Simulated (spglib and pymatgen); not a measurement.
```
BiSb3F20
1.0
    4.74937    -7.04822     0.00000
    4.74937     7.04822     0.00000
   -0.72878     0.00000     4.99062
Sb Bi F
3 1 20
Direct
  0.79480   0.20520   0.00000
  0.25730   0.25870   0.75950
  0.74130   0.74270   0.24050
  0.21430   0.78570   0.00000
  0.46540   0.27160   0.65260
  0.72840   0.53460   0.34740
  0.25960   0.46780   0.66880
  0.53220   0.74040   0.33120
  0.34720   0.34780   0.11270
  0.65220   0.65280   0.88730
  0.43180   0.83520   0.84380
  0.16480   0.56820   0.15620
  0.83670   0.41550   0.87600
  0.58450   0.16330   0.12400
  0.21360   0.02980   0.88020
  0.97020   0.78640   0.11980
  0.02350   0.21310   0.88930
  0.78690   0.97650   0.11070
  0.13040   0.13620   0.43940
  0.86380   0.86960   0.56060
  0.30950   0.92870   0.34850
  0.07130   0.69050   0.65150
  0.91740   0.29720   0.33460
  0.70280   0.08260   0.66540
```

### Question
Compute the reciprocal basis b1, b2, b3 (a_i·b_j = 2π δ_ij).

### Answer
rows in 1/Å:
```
 0.6615  -0.4457   0.0966
 0.6615   0.4457   0.0966
 0.0000   0.0000   1.2590
```

Zone volume 0.7424 Å⁻³.

### Question
Reduce the Γ-centred 3×3×5 Monkhorst–Pack mesh by symmetry and time reversal: how many points are left?

### Answer
16 of 45.

The structure is the DFT-relaxed one (GGA, GGA+U or r2SCAN) of Materials Project entry mp-1227565. Analysis: spglib and pymatgen, 0.01 Å.
